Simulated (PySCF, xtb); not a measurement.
trifluoroiodomethane (CF3I), SMILES FC(F)(F)I.

xtb with GFN2-xTB at its own geometry gives an orbital gap of 4.47 eV and a dipole moment of 0.84 D.

Coordinates come from a PBE0-D3(BJ)/def2-SVP optimisation. The def2 effective core potentials stand for the cores of I; spin–orbit coupling is left out.

Q: What does ωB97X/def2-TZVP (PySCF) give? (Estimate from the structure and the level; the computed values follow.)

A: gap 10.81 eV (levels -10.50 and 0.32 eV), dipole 0.73 D.
